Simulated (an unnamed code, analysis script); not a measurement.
# MnPt: moments against volume, part 2 of 2

How do the moments of MnPt answer to compression and expansion?

unnamed code; PBE, PAW set soft_1.

So far, largest spin moment in the atom's sphere (μB): step 2 (two spin channels first) 3.75; step 4 (factor 0.82, typed moments) 1.91; step 5 (factor 0.82, starting moments cut to 30 %) 1.91.

### 6. Factor 0.94, starting moments cut to 30 %

Level of this step: unnamed-code DFT, collinear, cell scaled evenly; PBE, PAW set soft_1; PAW set soft_1 (unnamed code).

A self-consistent run from these starting moments shows which magnetic state they lead to.

input.yaml reads:

```yaml
crystal:
  lattice:
    - [2.77222869, 0.0, 0.0]
    - [0.0, 2.77222869, 0.0]
    - [0.0, 0.0, 3.58528516]
  atoms:
    - { symbol: Mn, position: [0.0, 0.0, 0.0], spin: 1.05 }
    - { symbol: Pt, position: [0.5, 0.5, 0.5] }
magnetization:
  spin_polarized: true
kpoints:
  mp_grid: { grid: [14, 14, 11] }
hamiltonian:
  xc: pbe
  pseudopotentials: { kind: paw, paw: { folder: soft_1 } }
scf:
  occupations: { method: fermi_dirac, width: 0.05 }
  max_iter: 120
  convergence: { dr2_threshold: 1.0e-08 }
  lower_state_search: "off"
basis:
  ecutwfc: 420.0
output:
  stress: true
```

Launch:

```sh
$ dft run input.yaml --threads 1 --pin off --max-ram 2560MiB --backend cpu --events-out ev --progress --plain --runs-dir out
```

Numbers of over 12 decimals in the logs are rounded to 6 here.

Output:

```text
[...]
Crystal: 2 atoms, lattice volume = 27.554 Å³
Basis set: ecut = 420 eV, 543 PW (Γ)
Bands: 22, of which v1, the nominal top of the filled ones, is band 17 counted from 1 (16 counted from 0)
Symmetry: 16 space group operations
[...]
k-points: 216 of 2156
[...]
Internal energy: -16424.032260 eV  (E = F + TS)
E sigma→0 (E₀):  -16424.039412 eV
Entropy (-TS):   -0.014303 eV (-7.152 meV/atom)
Fermi energy:    20.912010 eV
[...]
--- Stress (GPa, compression-positive) ---
       17.594246       0.000000       0.000000
        0.000000      17.594246       0.000000
        0.000000       0.000000      14.406528
  P = ⅓ Tr σ = 16.5317 GPa (165.317 kbar)
[key lines of the parts left out:]
SCF converged after 24 iterations
Magnetization: 3.9539 μB (18.4770 up, 14.5230 down)
Free energy (F): -16424.046564 eV
```

Elapsed: 86 s, on 1 thread of Intel Xeon at 2.50GHz (Skylake/Cascade Lake), shared host; peak memory 0.46 GiB.

It ends ferromagnetic, with 3.52 μB on the largest site.

Between step 5 and this run (scale 0.94) the value for the largest spin moment in the atom's sphere moves from 1.91 μB to 3.52 μB (+84 %).

### 7. Factor 1, no spin

input.yaml, the sections that differ from step 6:

```yaml
crystal:
  lattice:
    - [2.83, 0.0, 0.0]
    - [0.0, 2.83, 0.0]
    - [0.0, 0.0, 3.66]
  atoms:
    - { symbol: Mn, position: [0.0, 0.0, 0.0] }
    - { symbol: Pt, position: [0.5, 0.5, 0.5] }
scf:
  occupations: { method: fermi_dirac, width: 0.05 }
  max_iter: 120
  convergence: { dr2_threshold: 1.0e-08 }
# kpoints, hamiltonian, basis, output: as in step 6
# magnetization: removed
```

Output:

```text
[...]
Crystal: 2 atoms, lattice volume = 29.313 Å³
Basis set: ecut = 420 eV, 545 PW (Γ)
Bands: 21, of which v1, the nominal top of the filled ones, is band 17 counted from 1 (16 counted from 0)
Symmetry: 16 space group operations
[...]
k-points: 216 of 2156
[...]
SCF converged after 11 iterations
Free energy (F): -16423.242456 eV
[...]
Internal energy: -16423.200590 eV  (E = F + TS)
E sigma→0 (E₀):  -16423.221523 eV
Entropy (-TS):   -0.041866 eV (-20.933 meV/atom)
Fermi energy:    19.181486 eV
[...]
--- Stress (GPa, compression-positive) ---
      -25.678220       0.000000       0.000000
        0.000000     -25.678220       0.000000
        0.000000       0.000000     -10.060026
  P = ⅓ Tr σ = -20.4722 GPa (-204.722 kbar)
```

Elapsed: 29 s, on 1 thread; peak memory 0.41 GiB.

This is the reference without moments at this size.

### 8. Factor 1.06, no spin

Edit input.yaml of step 7 so:

```diff
@@ -2,5 +2,5 @@
   lattice:
-    - [2.83, 0.0, 0.0]
-    - [0.0, 2.83, 0.0]
-    - [0.0, 0.0, 3.66]
+    - [2.88550429, 0.0, 0.0]
+    - [0.0, 2.88550429, 0.0]
+    - [0.0, 0.0, 3.73178293]
   atoms:
```

Output:

```text
[...]
Crystal: 2 atoms, lattice volume = 31.071 Å³
Basis set: ecut = 420 eV, 609 PW (Γ)
Bands: 21, of which v1, the nominal top of the filled ones, is band 17 counted from 1 (16 counted from 0)
Symmetry: 16 space group operations
[...]
k-points: 216 of 2156
[...]
SCF converged after 13 iterations
Free energy (F): -16422.974643 eV
[...]
Internal energy: -16422.928445 eV  (E = F + TS)
E sigma→0 (E₀):  -16422.951544 eV
Entropy (-TS):   -0.046198 eV (-23.099 meV/atom)
Fermi energy:    17.776469 eV
[...]
--- Stress (GPa, compression-positive) ---
      -32.166883       0.000000       0.000000
        0.000000     -32.166883       0.000000
        0.000000       0.000000     -19.063687
  P = ⅓ Tr σ = -27.7992 GPa (-277.992 kbar)
```

Wall time 30 s (1 thread); peak memory 0.41 GiB.

This is the reference without moments at this size.

### 9. Factor 1.2, no spin

Edit input.yaml of step 8 so:

```diff
@@ -2,5 +2,5 @@
   lattice:
-    - [2.88550429, 0.0, 0.0]
-    - [0.0, 2.88550429, 0.0]
-    - [0.0, 0.0, 3.73178293]
+    - [3.00732375, 0.0, 0.0]
+    - [0.0, 3.00732375, 0.0]
+    - [0.0, 0.0, 3.88933036]
   atoms:
```

Output:

```text
[...]
Crystal: 2 atoms, lattice volume = 35.175 Å³
Basis set: ecut = 420 eV, 661 PW (Γ)
Bands: 21, of which v1, the nominal top of the filled ones, is band 17 counted from 1 (16 counted from 0)
Symmetry: 16 space group operations
[...]
k-points: 216 of 2156
[...]
SCF converged after 13 iterations
Free energy (F): -16422.138099 eV
[...]
Internal energy: -16422.081148 eV  (E = F + TS)
E sigma→0 (E₀):  -16422.109623 eV
Entropy (-TS):   -0.056951 eV (-28.476 meV/atom)
Fermi energy:    15.051172 eV
[...]
--- Stress (GPa, compression-positive) ---
      -38.828875       0.000000       0.000000
        0.000000     -38.828875       0.000000
        0.000000       0.000000     -30.081055
  P = ⅓ Tr σ = -35.9129 GPa (-359.129 kbar)
```

It took 31 s on 1 thread; peak memory 0.42 GiB.

This is the reference without moments at this size.

21 more runs differ from these in the same keys alone and are tabled below.

### 10. Side runs that gave no result

| changed | outcome |
| --- | --- |
| scf.convergence.dr2_threshold | refused or stopped by the program |

### 11. All sizes

```
factor  E typed (meV/atom)  E small  E no spin  largest moment, typed (μB)  small   state, typed   state, small
  0.82               386.0    386.0      472.7                        1.91   1.91  ferromagnetic  ferromagnetic
  0.88               191.3    191.3      369.9                        3.15   3.15  ferromagnetic  ferromagnetic
  0.94                60.6     60.6      378.8                        3.52   3.52  ferromagnetic  ferromagnetic
  0.97                24.3     24.3      413.1                        3.64   3.64  ferromagnetic  ferromagnetic
     1                 4.8      4.8      462.7                        3.73   3.73  ferromagnetic  ferromagnetic
  1.03                 0.0      0.0      524.6                        3.80   3.80  ferromagnetic  ferromagnetic
  1.06                 7.7      7.7      596.6                        3.87   3.87  ferromagnetic  ferromagnetic
  1.12                53.4     53.4      763.0                        3.99   3.99  ferromagnetic  ferromagnetic
   1.2               160.1    160.1     1014.9                        4.11   4.11  ferromagnetic  ferromagnetic
```

### 12. What came out

* lowest run: factor 1.03, typed moments
* largest moment, typed start: 1.91 μB at 0.82 to 4.11 μB at 1.2
* gain by magnetism: 86.7 to 854.7 meV/atom

What this shows: From a factor of 0.82 to 1.2 the largest moment goes from 1.9 to 4.11 μB. The moment grows with the cell, as narrower bands favour. Site moments are taken in spheres that grow with the cell. It rises fastest, by 1.2 μB between 0.82 and 0.88; the grid is too coarse to tell a step from a steep rise. Both magnetic starts, which share one pattern of signs, end on one state at every size; other orders were not tried. Without spin the lowest energy lies at 0.88, under the magnetic state's 1.03: moments expand the cell. The cell's shape and the atoms were not relaxed. The 27 scaled-cell runs took 26 min of wall time, added up.

[Logs and program files are shortened in this print: banners, set-up blocks, solver, clock and traceback lines can be left out without a mark of their own.]

[Logs are printed without paths, hosts, clocks, repeated set-up lines and the standing remarks that a program may print on its own settings, such as how far it seeks lower states.]

[Hosts, paths, dates, database ids (printed as entryN), source tags and the programs' standing remarks are cut or masked in the printed files.]

[Where the input sets lower_state_search to off, the program did not look for lower states, so one may exist.]
